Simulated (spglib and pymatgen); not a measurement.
Zr(Ni$_{2}$As)$_{2}$: a form to analyse

This cell was written in a non-standard basis with a shifted origin.

```xyz
14
Lattice="-1.6485 -4.5538 6.3100 6.1565 -8.5833 1.0416 -0.4667 1.6818 3.2915" Properties=species:S:1:pos:R:3 pbc="T T T"
As     4.3948    -6.7057     4.9291
As     4.0240    -9.0266     8.1708
As     0.8036    -5.1204     5.7184
As     2.0813    -2.8875     2.6501
Ni     0.5981    -1.5317     3.8556
Ni     4.4296    -6.3047     2.6206
Ni     2.4334    -5.7029     4.1386
Ni    -0.0834    -5.4389     7.8638
Ni     2.8609   -10.1259     6.4591
Ni    -0.2785     0.5218     2.6820
Ni     4.9110    -8.7081     6.0254
Ni     2.0465    -3.2885     4.9586
Zr    -0.6645    -2.7818     6.4238
Zr     2.4138    -7.0735     6.9446
```

Question: Determine the space group and list the independent atoms.

Answer: Tetragonal, point group 4/mmm, Pearson symbol tP14; the primitive cell holds 14 atoms. Sites, in one of the equivalent choices of origin:

Space group P4₂/mnm (No. 136); a = b = 7.0278 Å, c = 3.7256 Å, α = β = γ = 90.00°

| atom | site | symmetry | x | y | z |
|---|---|---|---|---|---|
| Zr | 2b | m.mm | 0.0000 | 0.0000 | 0.5000 |
| Ni | 8i | m.. | 0.0904 | 0.3450 | 0.0000 |
| As | 4g | m.2m | 0.2830 | 0.2830 | 0.5000 |

Coordinates from mp-1104853 of the Materials Project (computed, not measured). Analysis: spglib and pymatgen, 0.01 Å.
